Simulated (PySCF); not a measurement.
Gas-phase reaction: 3 SiH3Cl ⇌ SiHCl + Si2H6 + 2 HCl

Computed with PySCF and rigid-rotor harmonic-oscillator thermochemistry at 1 bar. † marks an energy on the PBE0/def2-TZVP geometry and frequencies; other levels use their own. MP2 and CCSD(T) freeze the core. 6-31G* has spherical d functions here. All species are closed-shell singlets. B3LYP is the form with VWN-RPA correlation. SiHCl: computed as isolated molecules; such fragments, hydroxides, amides, oligomers or adducts are transient or little studied in the gas. MP2 isn't extrapolated to the basis-set limit. CCSD(T) isn't extrapolated to the basis-set limit.

```
level                ΔH°(298 K), kJ
-------------------  --------------
B3LYP/6-31G*                    354
CCSD(T)/def2-SVP†               335
CCSD(T)/def2-TZVPP†               …
HF/6-31G*                       390
MP2/def2-TZVPP†                   …
PBE/def2-SVP                    332
PBE/def2-TZVP†                  338
PBE0/def2-QZVP†                   …
PBE0/def2-SVP†                    …
LDA/def2-TZVP†                  359
```

Task: Fill in the missing entries.

Result: 
- CCSD(T)/def2-TZVPP†, ΔH°(298 K), kJ: 352
- MP2/def2-TZVPP†, ΔH°(298 K), kJ: 385
- PBE0/def2-QZVP†, ΔH°(298 K), kJ: 356
- PBE0/def2-SVP†, ΔH°(298 K), kJ: 349
